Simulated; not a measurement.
# 1T-ZnBrI bilayer (AA) in a perpendicular field, part 3 of 4

Aim: how the 1T-ZnBrI bilayer (AA) screens a field along its normal, and what the field does to its bands. A positive field points along +c.

Plane-wave DFT, PBE-D3(BJ), built-in PAW (the session's first sound run).

So far, gap along the path (eV): step 3 (atoms held, field 0, start network) 1.81; step 5 (field -0.05 V/Å) 1.87; step 6 (field 0.1 V/Å) 1.68; step 7 (field 0.2 V/Å) 1.55; step 8 (field 0.3 V/Å) 1.42.

### Step 9. Response, atoms held

This step: plane-wave DFT, PBE-D3(BJ), built-in PAW; response to a field along the normal, atoms held.

The dipoles give the slope, and the difference of two potentials shows where the field is screened.

This step gave:

```
equivalent conductor thickness p/(ε₀AE) : 9.978 Å
distance between the outer atoms        : 9.566 Å
```

Table of dipole of the cell by applied field:

```
applied field (V/Å)  dipole of the cell (e·Å)
             -0.050                   -0.0879
              0.000                   -0.0515
              0.050                   -0.0151
              0.100                    0.0213
              0.200                    0.0942
              0.300                     0.167
```

Local field over the applied field, running mean. From the potentials at -0.05 and 0.05 V/Å; running mean over 2.5 Å. Table of local field over applied field by z:

| z (Å) | local field over applied field |
| --- | --- |
| 4.5 | 0.998 |
| 5.0 | 0.995 |
| 5.5 | 0.984 |
| 6.0 | 0.956 |
| 6.5 | 0.888 |
| 7.0 | 0.764 |
| 7.5 | 0.599 |
| 8.0 | 0.419 |
| 8.5 | 0.254 |
| 9.0 | 0.144 |
| 9.5 | 0.110 |
| 10.0 | 0.115 |
| 10.5 | 0.125 |
| 11.0 | 0.140 |
| 11.5 | 0.160 |
| 12.0 | 0.200 |
| 12.5 | 0.278 |
| 13.0 | 0.364 |
| 13.5 | 0.409 |
| 14.0 | 0.395 |
| 14.5 | 0.324 |
| 15.0 | 0.216 |
| 15.5 | 0.134 |
| 16.0 | 0.111 |
| 16.5 | 0.118 |
| 17.0 | 0.128 |
| 17.5 | 0.144 |
| 18.0 | 0.166 |
| 18.5 | 0.220 |
| 19.0 | 0.334 |
| 19.5 | 0.496 |
| 20.0 | 0.666 |
| 20.5 | 0.818 |
| 21.0 | 0.921 |
| 21.5 | 0.971 |
| 22.0 | 0.991 |
| 22.5 | 0.997 |
| 23.0 | 0.999 |

Electrons, planar mean, per unit field. The induced electron density by z:

z (Å), induced electron density (e/Å³ per V/Å) and a bar from the least value:
```
        5    0.00002 #############
        6    0.00021 ##############
        7    0.00144 ####################
        8    0.00336 ##############################
        9    0.00079 #################
       10   -0.00149 ######
       11    0.00090 ##################
       12   -0.00070 ##########
       13   -0.00264 
       14    0.00169 ######################
       15    0.00134 ####################
       16   -0.00031 ############
       17   -0.00032 ############
       18    0.00055 ################
       19   -0.00183 ####
       20   -0.00242 #
       21   -0.00038 ###########
       22   -0.00004 #############
       23    0.00000 #############
```

The smaller of the gaps on the path and on the k-mesh, counted as 0 under 0.03 eV. Gap against applied field:

| applied field (V/Å) | gap (eV) |
| --- | --- |
| -0.050 | 1.87 |
| 0.000 | 1.81 |
| 0.050 | 1.74 |
| 0.100 | 1.68 |
| 0.200 | 1.55 |
| 0.300 | 1.42 |

By hand: between -0.05 and 0.05 V/Å the dipole changes by 0.07280 e·Å, a slope of 0.7280 e·Å²/V. A perfect conductor of thickness t has p = ε₀AEt, so t = 180.95 × 0.7280 / 13.206 = 9.98 Å (e/ε₀ = 180.95 V·Å, A in Å²).

The induced dipole is that of a conductor 9.98 Å thick.

### Step 10. Same geometry, cutoff 420 eV, functional LDA

This step: plane-wave DFT, LDA, built-in PAW.

The geometry is kept and the functional is LDA; other changes against the main runs: SCF threshold 1.0e-10 → 1.0e-09 eV, k-mesh 18×18×1 → 6×6×1 and no dispersion term, which doesn't act on the electrons.

input.yaml

```yaml
crystal:
  lattice:
    - [3.9050221535, 0.0, 0.0]
    - [-1.9525110767, 3.3818483873, 0.0]
    - [0.0, 0.0, 27.5660327639]
  atoms:
    - { symbol: I, position: [0.6666666667, 0.3333333333, 0.3264887653] }
    - { symbol: Zn, position: [0.0, 0.0, 0.3869563519] }
    - { symbol: Br, position: [0.3333333333, 0.6666666667, 0.4391605768] }
    - { symbol: I, position: [0.6666666667, 0.3333333333, 0.5607398589] }
    - { symbol: Zn, position: [0.0, 0.0, 0.621083497] }
    - { symbol: Br, position: [0.3333333333, 0.6666666667, 0.6735112347] }
kpoints:
  mp_grid: { grid: [6, 6, 1] }
hamiltonian:
  xc: lda
scf:
  occupations: { method: fermi_dirac, width: 0.05 }
  convergence: { dr2_threshold: 1.0e-09 }
efield:
  axis: 3
  dipole_correction: true
  ramp_position: 0.9601
  ramp_width: 0.0729
  amplitude: 0.1
output:
  write_potential: true
  write_density: true
  volumetric_format: npy
```

The run is started by

```sh
dft run input.yaml --threads 4 --pin off --max-ram 12288MiB --backend cpu --events-out ev --progress --plain --runs-dir out
```

Numbers of over 12 decimals in the logs are rounded to 6 here.

Log:

```text
[...]
Crystal: 6 atoms, lattice volume = 364.042 Å³
Basis set: ecut = 420 eV, 7209 PW (Γ)
Bands: 44, of which v1, the nominal top of the filled ones, is band 36 counted from 1 (35 counted from 0)
Symmetry: 6 space group operations
[...]
k-points: 7 of 36 (time reversal used)
[...]
SCF iter  11: F=-26595.311026 eV  HF=-26595.311026 eV  |F-HF|=2.55e-11  |Δ(HF+E_count)|=   3.07e-9  Δρ=4.69e-7  dr2=7.68e-10  ethr=1.39e-12  p=0.023 e·Å  D=1.15e-2 V/Å  ΔV_dip=-0.32 eV  dr2_dipole=8.25e-11  V_vac-E_F(+/−)=6.31/4.13 eV  ⟨swp⟩=13.9  Hψ=1457  notcnv=0
SCF 1 converged in 11 iterations: F = -26595.311026 eV  dr2 = 7.68e-10
[...]
SCF converged after 11 iterations
Free energy (F): -26595.311026 eV
[...]
Internal energy: -26595.311026 eV  (E = F + TS)
E sigma→0 (E₀):  -26595.311026 eV
Entropy (-TS):   -0.000000 eV (-0.000 meV/atom)
Fermi energy:    0.103196 eV
Dipole field:    D = 0.011502 V/Å  (p = 0.023139 e·Å, saw-weighted, corrected)
Work function:   not extracted (applied field tilts the vacuum); planar V_es + V_field profile in the machine report
[...]
--- Band table (eV; the first three rows and the last of 7) ---
  k-point 0: bands = [... 32 lower, -1.1058, -1.1058, -0.6532, -0.6532, 1.2323, 2.0178, 3.3544, 3.8820, ... 4 higher]
  k-point 1: bands = [... 32 lower, -1.8379, -1.6563, -1.2985, -0.8384, 1.9302, 2.4479, 3.8514, 4.3974, ... 4 higher]
  k-point 2: bands = [... 32 lower, -2.2210, -1.6664, -1.6130, -1.1389, 1.3579, 1.8850, 3.9155, 4.4673, ... 4 higher]
  k-point 6: bands = [... 32 lower, -2.5987, -2.2038, -1.9558, -1.6114, 1.6122, 2.2119, 4.5692, 5.3340, ... 4 higher]
```

Run time: 3.1 s. Hardware: 4 threads of Intel Xeon Platinum 8488C (Sapphire Rapids), shared host; peak memory 0.75 GiB.

This step gave:

```
dipole along the normal : 0.02314 e·Å
```

The dipole is 0.0231 e·Å.

### Step 11. Same geometry, cutoff 420 eV, functional LDA (run 2)

The same run in the opposite field.

input.yaml, as its differences from that of step 10:

```diff
@@ -24,3 +24,3 @@
   ramp_width: 0.0729
-  amplitude: 0.1
+  amplitude: -0.1
 output:
```

Log:

```text
[...]
Crystal: 6 atoms, lattice volume = 364.042 Å³
Basis set: ecut = 420 eV, 7209 PW (Γ)
Bands: 44, of which v1, the nominal top of the filled ones, is band 36 counted from 1 (35 counted from 0)
Symmetry: 6 space group operations
[...]
k-points: 7 of 36 (time reversal used)
[...]
k-point 0: bands = [... 32 lower, -0.9256, -0.9256, -0.7579, -0.7579, 1.3021, 1.9374, 3.5252, 3.7587, ... 4 higher]
  k-point 1: bands = [... 32 lower, -1.9545, -1.6989, -1.1246, -0.9460, 2.0543, 2.3252, 4.0174, 4.2619, ... 4 higher]
  k-point 2: bands = [... 32 lower, -2.1193, -1.7545, -1.4512, -1.2483, 1.4762, 1.7807, 4.0492, 4.3673, ... 4 higher]
  k-point 6: bands = [... 32 lower, -2.5152, -2.0873, -2.0564, -1.6732, 1.7123, 2.1326, 4.6693, 5.3798, ... 4 higher]
[key lines of the parts left out:]
SCF converged after 11 iterations
Free energy (F): -26595.321065 eV
Fermi energy:    0.119339 eV
Dipole field:    D = -0.061385 V/Å  (p = -0.123495 e·Å, saw-weighted, corrected)
```

Elapsed: 3 s, on 4 threads; peak memory 0.75 GiB; 11 s of CPU time.

The dipole is -0.123 e·Å.

### Step 12. Response at this level

This step: plane-wave DFT, LDA, built-in PAW; response to a field along the normal, atoms held.

The two signs of the field give the slope at this level.

Numbers from this step:

| Quantity | Value |
| --- | --- |
| equivalent conductor thickness p/(ε₀AE) | 10.05 Å |

The induced dipole is that of a conductor 10.05 Å thick.

### Step 13. Same geometry, cutoff 420 eV, functional PBE

This step: plane-wave DFT, PBE, built-in PAW.

The geometry is kept and the functional is PBE; other changes against the main runs: SCF threshold 1.0e-10 → 1.0e-09 eV, k-mesh 18×18×1 → 6×6×1 and no dispersion term, which doesn't act on the electrons.

input.yaml, as its differences from that of step 11:

```diff
@@ -15,3 +15,3 @@
 hamiltonian:
-  xc: lda
+  xc: pbe
 scf:
@@ -24,3 +24,3 @@
   ramp_width: 0.0729
-  amplitude: -0.1
+  amplitude: 0.1
 output:
```

Log:

```text
[...]
Crystal: 6 atoms, lattice volume = 364.042 Å³
Basis set: ecut = 420 eV, 7209 PW (Γ)
Bands: 44, of which v1, the nominal top of the filled ones, is band 36 counted from 1 (35 counted from 0)
Symmetry: 6 space group operations
[...]
k-points: 7 of 36 (time reversal used)
[...]
k-point 0: bands = [... 32 lower, -0.8630, -0.8630, -0.3980, -0.3980, 1.7077, 2.4819, 3.7801, 4.3293, ... 4 higher]
  k-point 1: bands = [... 32 lower, -1.5734, -1.3949, -1.0557, -0.5826, 2.3428, 2.8801, 4.1979, 4.6848, ... 4 higher]
  k-point 2: bands = [... 32 lower, -1.9741, -1.4080, -1.3692, -0.8814, 1.7565, 2.2985, 4.3263, 4.8854, ... 4 higher]
  k-point 6: bands = [... 32 lower, -2.3409, -1.9535, -1.6948, -1.3532, 2.0005, 2.6077, 4.9470, 5.7204, ... 4 higher]
[key lines of the parts left out:]
SCF converged after 12 iterations
Free energy (F): -27233.925096 eV
Fermi energy:    0.431420 eV
Dipole field:    D = 0.010585 V/Å  (p = 0.021295 e·Å, saw-weighted, corrected)
```

It took 3 s on 4 threads; peak memory 0.77 GiB.

The dipole is 0.0213 e·Å.

### Step 14. Same geometry, cutoff 420 eV, functional PBE (run 2)

The same run in the opposite field.

input.yaml, as its differences from that of step 13:

```diff
@@ -24,3 +24,3 @@
   ramp_width: 0.0729
-  amplitude: 0.1
+  amplitude: -0.1
 output:
```

Log:

```text
[...]
Crystal: 6 atoms, lattice volume = 364.042 Å³
Basis set: ecut = 420 eV, 7209 PW (Γ)
Bands: 44, of which v1, the nominal top of the filled ones, is band 36 counted from 1 (35 counted from 0)
Symmetry: 6 space group operations
[...]
k-points: 7 of 36 (time reversal used)
[...]
k-point 0: bands = [... 32 lower, -0.6756, -0.6756, -0.5068, -0.5068, 1.7883, 2.3921, 3.9662, 4.2073, ... 4 higher]
  k-point 1: bands = [... 32 lower, -1.6897, -1.4459, -0.8745, -0.6945, 2.4774, 2.7484, 4.4206, 4.6506, ... 4 higher]
  k-point 2: bands = [... 32 lower, -1.8651, -1.5029, -1.2000, -0.9958, 1.8836, 2.1870, 4.4802, 4.7789, ... 4 higher]
  k-point 6: bands = [... 32 lower, -2.2500, -1.8279, -1.8022, -1.4226, 2.1100, 2.5203, 5.0561, 5.7788, ... 4 higher]
[key lines of the parts left out:]
SCF converged after 12 iterations
Free energy (F): -27233.935401 eV
Fermi energy:    0.449943 eV
Dipole field:    D = -0.061785 V/Å  (p = -0.124300 e·Å, saw-weighted, corrected)
```

The job ended after 3 s (4 threads; peak memory 0.76 GiB).

The dipole is -0.124 e·Å.

### Step 15. Response at this level

This step: plane-wave DFT, PBE, built-in PAW; response to a field along the normal, atoms held.

The induced dipole is that of a conductor 9.97 Å thick.

### Step 16. Same geometry, cutoff 500 eV, functional r2SCAN

This step: plane-wave DFT, r2SCAN, built-in PAW.

The geometry is kept and the functional is r2SCAN; other changes against the main runs: SCF threshold 1.0e-10 → 1.0e-09 eV, cutoff 420 → 500, k-mesh 18×18×1 → 6×6×1 and no dispersion term, which doesn't act on the electrons.

input.yaml, as its differences from that of step 14:

```diff
@@ -15,3 +15,3 @@
 hamiltonian:
-  xc: pbe
+  xc: r2scan
 scf:
@@ -24,3 +24,3 @@
   ramp_width: 0.0729
-  amplitude: -0.1
+  amplitude: 0.1
 output:
```

Log:

```text
[...]
Crystal: 6 atoms, lattice volume = 364.042 Å³
Basis set: ecut = 500 eV, 9203 PW (Γ), exchange–correlation on 120×120×864 points (64 copies of the dense FFT grid, shifted against one another)
Bands: 44, of which v1, the nominal top of the filled ones, is band 36 counted from 1 (35 counted from 0)
Symmetry: 6 space group operations
[...]
k-point 0: bands = [... 32 lower, -1.1980, -1.1980, -0.6968, -0.6968, 1.9787, 2.7713, 4.1312, 4.6323, ... 4 higher]
  k-point 1: bands = [... 32 lower, -1.8946, -1.7195, -1.3960, -0.8877, 2.5450, 3.1141, 4.5038, 4.9809, ... 4 higher]
  k-point 2: bands = [... 32 lower, -2.3429, -1.7458, -1.7207, -1.1988, 1.8847, 2.4566, 4.6332, 5.2032, ... 4 higher]
  k-point 6: bands = [... 32 lower, -2.7113, -2.3215, -2.0424, -1.6880, 2.1114, 2.7476, 5.2110, 6.0378, ... 4 higher]
[key lines of the parts left out:]
SCF converged after 13 iterations
Free energy (F): -27297.547396 eV
Fermi energy:    0.336251 eV
Dipole field:    D = 0.008611 V/Å  (p = 0.017323 e·Å, saw-weighted, corrected)
```

It took 8.5 s on 4 threads; peak memory 1.4 GiB; 32 s of CPU time.

The dipole is 0.0173 e·Å.

### Step 17. Same geometry, cutoff 500 eV, functional r2SCAN (run 2)

The same run in the opposite field.

input.yaml, as its differences from that of step 16:

```diff
@@ -24,3 +24,3 @@
   ramp_width: 0.0729
-  amplitude: 0.1
+  amplitude: -0.1
 output:
```

Log:

```text
[...]
Crystal: 6 atoms, lattice volume = 364.042 Å³
Basis set: ecut = 500 eV, 9203 PW (Γ), exchange–correlation on 120×120×864 points (64 copies of the dense FFT grid, shifted against one another)
Bands: 44, of which v1, the nominal top of the filled ones, is band 36 counted from 1 (35 counted from 0)
Symmetry: 6 space group operations
[...]
k-point 0: bands = [... 32 lower, -0.9943, -0.9943, -0.8129, -0.8129, 2.0711, 2.6660, 4.3252, 4.5626, ... 4 higher]
  k-point 1: bands = [... 32 lower, -2.0097, -1.7823, -1.1987, -1.0073, 2.6918, 2.9692, 4.7161, 4.9893, ... 4 higher]
  k-point 2: bands = [... 32 lower, -2.2229, -1.8501, -1.5358, -1.3217, 2.0250, 2.3331, 4.7900, 5.0999, ... 4 higher]
  k-point 6: bands = [... 32 lower, -2.6110, -2.1804, -2.1601, -1.7668, 2.2293, 2.6539, 5.3297, 6.0974, ... 4 higher]
[key lines of the parts left out:]
SCF converged after 13 iterations
Free energy (F): -27297.558177 eV
Fermi energy:    0.358600 eV
Dipole field:    D = -0.062187 V/Å  (p = -0.125110 e·Å, saw-weighted, corrected)
```

The job ended after 11 s (4 threads; peak memory 1.4 GiB; 42 s of CPU time).

The dipole is -0.125 e·Å.

### Step 18. Response at this level

This step: plane-wave DFT, r2SCAN, built-in PAW; response to a field along the normal, atoms held.

The induced dipole is that of a conductor 9.76 Å thick.

### Step 19. Same geometry, cutoff 420 eV, functional HSE06

This step: plane-wave DFT, HSE06, built-in PAW.

The geometry is kept and the functional is HSE06; other changes against the main runs: SCF threshold 1.0e-10 → 1.0e-09 eV, k-mesh 18×18×1 → 6×6×1 and no dispersion term, which doesn't act on the electrons.

input.yaml, as its differences from that of step 17:

```diff
@@ -15,3 +15,3 @@
 hamiltonian:
-  xc: r2scan
+  xc: hse06
 scf:
@@ -24,3 +24,3 @@
   ramp_width: 0.0729
-  amplitude: -0.1
+  amplitude: 0.1
 output:
```

Log:

```text
[...]
Crystal: 6 atoms, lattice volume = 364.042 Å³
Basis set: ecut = 420 eV, 7209 PW (Γ)
Bands: 44, of which v1, the nominal top of the filled ones, is band 36 counted from 1 (35 counted from 0)
Symmetry: 6 space group operations
[...]
k-points: 7 of 36 (time reversal used)
[...]
k-point 1: bands = [... 32 lower, -2.3013, -2.1237, -1.7419, -1.2360, 2.8041, 3.3800, 4.4499, 4.9251]
  k-point 2: bands = [... 32 lower, -2.7714, -2.1676, -2.0992, -1.5793, 2.1561, 2.7309, 4.6650, 5.2467]
  k-point 6: bands = [... 32 lower, -3.1973, -2.7379, -2.5104, -2.0998, 2.4216, 3.0783, 5.3117, 6.1405]
  guard bands above this table: 4 of the run's 44 bands. The solve was not asked for them (output.publish_guard_bands: true or output.eigenvalues: true publishes all)
[key lines of the parts left out:]
Free energy (F): -27247.425496 eV
Fermi energy:    0.294027 eV
Dipole field:    D = 0.008847 V/Å  (p = 0.017798 e·Å, saw-weighted, corrected)
```

Run time: 52 s. Hardware: 4 threads; peak memory 5.7 GiB.

The dipole is 0.0178 e·Å.

### Step 20. Same geometry, cutoff 420 eV, functional HSE06 (run 2)

The same run in the opposite field.

input.yaml, as its differences from that of step 19:

```diff
@@ -24,3 +24,3 @@
   ramp_width: 0.0729
-  amplitude: 0.1
+  amplitude: -0.1
 output:
```

Log:

```text
[...]
Crystal: 6 atoms, lattice volume = 364.042 Å³
Basis set: ecut = 420 eV, 7209 PW (Γ)
Bands: 44, of which v1, the nominal top of the filled ones, is band 36 counted from 1 (35 counted from 0)
Symmetry: 6 space group operations
[...]
k-points: 7 of 36 (time reversal used)
[...]
--- Band table (eV; the first three rows and the last of 7) ---
  k-point 0: bands = [... 32 lower, -1.3176, -1.3176, -1.1475, -1.1475, 2.2251, 2.8409, 4.3311, 4.5875]
  k-point 1: bands = [... 32 lower, -2.4208, -2.1822, -1.5384, -1.3577, 2.9518, 3.2328, 4.7766, 4.9875]
  k-point 2: bands = [... 32 lower, -2.6437, -2.2720, -1.9088, -1.7035, 2.2977, 2.6070, 4.8444, 5.1403]
  k-point 6: bands = [... 32 lower, -3.0977, -2.6269, -2.5969, -2.1745, 2.5386, 2.9871, 5.4367, 6.2028]
[...]
[key lines of the parts left out:]
Free energy (F): -27247.436083 eV
Fermi energy:    0.317424 eV
Dipole field:    D = -0.061465 V/Å  (p = -0.123656 e·Å, saw-weighted, corrected)
```

Wall time 45 s (4 threads); peak memory 5.7 GiB.

The dipole is -0.124 e·Å.

### Step 21. The series together

Times are for 4 threads of Intel Xeon Platinum 8488C (Sapphire Rapids), shared host. The runs compared:

```csv
no.,functional,field,dipole along the normal (e·Å),time,memory (GiB)
1,lda,0.1 V/Å,0.02314,3.1 s,0.75
2,lda,-0.1 V/Å,-0.1235,3 s,0.75
3,pbe,0.1 V/Å,0.02129,3 s,0.77
4,pbe,-0.1 V/Å,-0.1243,3 s,0.76
5,r2scan,0.1 V/Å,0.01732,8.5 s,1.4
6,r2scan,-0.1 V/Å,-0.1251,11 s,1.4
7,hse06,0.1 V/Å,0.01780,52 s,5.7
8,hse06,-0.1 V/Å,-0.1237,45 s,5.7
```

### Step 22. Response at this level

This step: plane-wave DFT, HSE06, built-in PAW; response to a field along the normal, atoms held.

The induced dipole is that of a conductor 9.69 Å thick.

(Continued in part 4 of 4.)

[Logs are printed without paths, hosts, clocks, repeated set-up lines and the standing remarks that a program may print on its own settings, such as how far it seeks lower states.]

[Hosts, paths, dates, database ids (printed as entryN), source tags and the programs' standing remarks are cut or masked in the printed files.]

[Maps of the electrostatic potential energy from the program leave out the sawtooth potential of an applied field or a dipole correction, so their vacuum need not be flat; planar profiles and work functions include it.]
